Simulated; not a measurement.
The gradient vanishes at this geometry of Al(Me)2(NH3) (point group Cs).

```xyz
13

Al     0.5404    -0.0100     0.6752
C      1.3650     1.0736    -0.7719
H      2.2420     0.5985    -1.2236
H      1.7003     2.0423    -0.3871
H      0.6495     1.2866    -1.5776
C     -1.2526     0.5591     1.3152
H     -1.7416    -0.1841     1.9534
H     -1.9309     0.7785     0.4795
H     -1.1789     1.4770     1.9076
N     -0.0254    -1.6851    -0.4471
H     -0.6735    -1.4345    -1.1906
H     -0.4781    -2.3775     0.1406
H      0.7838    -2.1242    -0.8737
```
Charge 0, spin multiplicity 2.

### Question
A frequency calculation with PBE0/def2-TZVP, unrestricted follows. What does it show?

### Answer
Minimum. Vibrational wavenumbers (cm⁻¹): 93, 111, 115, 138, 146, 176, 374, 519, 522, 557, 569, 622, 686, 698, 729, 1201, 1204, 1226, 1435, 1441, 1445, 1454, 1642, 1650, 3007, 3008, 3085, 3086, 3106, 3106, 3461, 3578, 3606. No other multiplicity that converged ends lower. At this point <S²> = 0.75.
